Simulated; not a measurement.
Output of an unnamed-code run (abridged):

```
WARN dft: RAYON_NUM_THREADS=1 ignored (pool sized by the plan → 1); use --threads N
Pseudopotentials: kind: paw
Pseudopotential: I, paw, valence charge 17
Pseudopotential: Cs, paw, valence charge 9
Crystal: 2 atoms, lattice volume = 106.277 Å³
Basis set: ecut = 520 eV, 2837 PW (Γ), exchange–correlation on 160×160×160 points (64 copies of the dense FFT grid, shifted against one another)
Bands: 17, of which v1, the nominal top of the filled ones, is band 13 counted from 1 (12 counted from 0)
Symmetry: 48 space group operations
Space group: Fm-3m (ITA 225), of the structure as read, at distance tolerance 4.7e-5 Å
k-points: 8 of 64
PAW frozen core: I, regenerated for the run's functional
PAW frozen core: Cs, regenerated for the run's functional
Initial density: superposition of atomic densities (chi_scale 0.1, normalization cell, long waves kept (reshape's long-wave potential 0.00 eV rms))
Initial wavefunctions: pseudopotential atomic-orbital guess
Eigensolver: davidson
Functional: x = r2scan, c = r2scan; τ floored in thin density (d = 2e-4 eV/Å³)
SCF iter   1: F=—  HF=-13245.456170 eV  |F-HF|=—  |Δ(HF+E_count)|=         —  Δρ=2.97e-2  dr2=2.23e0  dr2_τ=5.17e-3  ethr=3.10e-3  ⟨swp⟩=11.5  Hψ=1162  notcnv=0
all-band conjugate gradients solve this SCF's bands
preconditioner: auto → none
SCF iter   2: F=—  HF=-13244.510915 eV  |F-HF|=—  |Δ(HF+E_count)|=   9.45e-1  S|Δr|=    0.00e0  Δρ=6.84e-3  dr2=6.53e-2  dr2_τ=2.67e-3  ethr=3.10e-3  ⟨swp⟩=4.9  Hψ=459  notcnv=0
SCF iter   3: F=—  HF=-13244.500205 eV  |F-HF|=—  |Δ(HF+E_count)|=   1.07e-2  S|Δr|=    0.00e0  Δρ=3.81e-3  dr2=1.30e-2  dr2_τ=2.94e-4  ethr=2.51e-4  ⟨swp⟩=3.5  Hψ=328  notcnv=0
SCF iter   4: F=—  HF=-13244.503141 eV  |F-HF|=—  |Δ(HF+E_count)|=   2.94e-3  S|Δr|=    0.00e0  Δρ=6.40e-4  dr2=4.55e-4  dr2_τ=1.69e-5  ethr=4.99e-5  ⟨swp⟩=2.2  Hψ=221  notcnv=0
SCF iter   5: F=—  HF=-13244.503288 eV  |F-HF|=—  |Δ(HF+E_count)|=   1.47e-4  S|Δr|=    0.00e0  Δρ=6.35e-5  dr2=4.03e-6  dr2_τ=3.12e-7  ethr=1.75e-6  ⟨swp⟩=3.4  Hψ=320  notcnv=0
SCF iter   6: F=—  HF=-13244.503326 eV  |F-HF|=—  |Δ(HF+E_count)|=   3.79e-5  S|Δr|=    0.00e0  Δρ=1.70e-5  dr2=1.44e-7  dr2_τ=2.35e-8  ethr=1.55e-8  ⟨swp⟩=4.1  Hψ=338  notcnv=0
SCF iter   7: F=-13244.503326 eV  HF=-13244.503326 eV  |F-HF|=3.06e-9  |Δ(HF+E_count)|=   3.56e-7  S|Δr|=    0.00e0  Δρ=3.11e-6  dr2=5.39e-9  dr2_τ=7.04e-10  ethr=3.85e-10  ⟨swp⟩=13.5  Hψ=1121  notcnv=0
SCF 1 converged in 7 iterations: F = -13244.503326 eV  dr2 = 5.39e-9
SCF converged after 7 iterations
Stability not checked (fill_not_monotonic)
Free energy (F): -13244.503326 eV
Harris-Foulkes:  -13244.503326 eV  (|F-HF|=3.06e-9)
Internal energy: -13244.503326 eV  (E = F + TS)
E sigma→0 (E₀):  -13244.503326 eV
Fermi energy:    4.803120 eV
Step filling:    the computed levels leave a gap of 4.7056 eV = 23.5 smearing widths
--- Per-component energies (eV) ---
  E_band       = -477.658868
  E_kinetic    = 412.877857
  E_local      = -3721.737549  (includes V_loc(G=0)·N_el)
  E_nonlocal   = 962.445579
  E_hartree    = 1293.114469
  E_xc         = -311.318073
  E_vxc        = -284.566777  (∫ρ·V_xc dr)
  E_paw        = -9936.344697  (= ΣΔE_a)
  E_vpaw       = -449.951198  (= ΣTr[D̂ρ^β])
  E_aug_tail   = 0.000005  (compensation charges beyond the density's cutoff)
  E_vtau       = 17.046194  (kinetic-family band-sum trace: ∫τ·v_τ [+ j·A + Jᵃ·Aᵃ] dr)
  E_ewald      = -1943.661997
  E_core_change = 0.121079  (= ΣΔE_core)
  E_smearing   = 0.000000  (= −TS)
  E_closure    = 0.000000  (closes the sum)
  Σ components = -13244.503326   (vs F -13244.503326, Δ=0.00e0)
--- Forces (eV/Å), atoms counted from 1 ---
  atom   1  I     -0.00000000     0.00000000     0.00000000
  atom   2  Cs     0.00000000    -0.00000000     0.00000000
  max |Σ_I F_I| component: 2.08e-29 eV/Å
--- Stress (GPa, compression-positive) ---
        1.335522       0.000000      -0.000000
       -0.000000       1.335522       0.000000
        0.000000       0.000000       1.335522
  P = ⅓ Tr σ = 1.3355 GPa (13.355 kbar)
  The stress holds the Pulay correction. Without it, at fixed plane waves, as pw.x and ABINIT print it: P = 1.3225 GPa
--- Band table (eV; the first three rows and the last of 8) ---
  k-point 0: bands = ["-41.0223", "-41.0223", "-41.0190", "-41.0190", "-41.0190", "-17.9554", "-8.2807", "-4.3992", "-4.3992", "-4.3992", "2.3097", "2.3097", "2.3097", "7.0274", "8.4483", "8.4483", "8.4483"]
  k-point 1: bands = ["-41.0223", "-41.0223", "-41.0190", "-41.0190", "-41.0190", "-17.9477", "-8.3208", "-4.3989", "-4.3989", "-4.3501", "1.7895", "2.0830", "2.0830", "8.0932", "8.5562", "9.1018", "9.1018"]
  k-point 2: bands = ["-41.0223", "-41.0223", "-41.0190", "-41.0190", "-41.0190", "-17.9400", "-8.3601", "-4.3983", "-4.3983", "-4.3011", "1.3786", "1.8805", "1.8805", "8.7679", "9.3859", "10.5115", "10.5115"]
  k-point 7: bands = ["-41.0224", "-41.0223", "-41.0190", "-41.0190", "-41.0189", "-17.9356", "-8.2798", "-4.5788", "-4.5788", "-4.3557", "1.7885", "2.0959", "2.0959", "8.4613", "8.4613", "10.0880", "10.1825"]
```

The structure:

```xyz
2
Lattice="0.0000 3.7596 3.7596 3.7596 0.0000 3.7596 3.7596 3.7596 0.0000" Properties=species:S:1:pos:R:3 pbc="T T T"
I      0.0000     0.0000     0.0000
Cs     3.7596     3.7596     3.7596
```

**Question.** Write an input that gives this output.

**Answer.** Other spellings and defaults could give the same log, and not every line can be read from it. The input that was run (DFT, r2SCAN, plane waves, harder PAW files (source: dft) made with PBE):

Input for the unnamed code:
```yaml
# CsI
crystal:
  lattice:
    - [0.00000000, 3.75955600, 3.75955600]
    - [3.75955600, 0.00000000, 3.75955600]
    - [3.75955600, 3.75955600, 0.00000000]
  atoms:
    - { symbol: I, position: [0.00000000, 0.00000000, 0.00000000] }
    - { symbol: Cs, position: [0.50000000, 0.50000000, 0.50000000] }
basis:
  ecutwfc: 520.0
kpoints:
  mp_grid: { grid: [4, 4, 4] }
hamiltonian:
  xc: r2scan
  pseudopotentials: { kind: paw, source: dft }
scf:
  occupations: { method: cold, width: 0.2 }
output:
  forces: true
  eigenvalues: true
  stress: true
```

The starting cell was generated: these elements placed on a structure prototype, without a prior relaxation; it need not be a known phase or ordering of this composition. Spin-orbit coupling is off. The unnamed code's pressure includes its estimate of the finite-basis (Pulay) stress.

The unnamed code is a quantum-chemistry and plane-wave program.
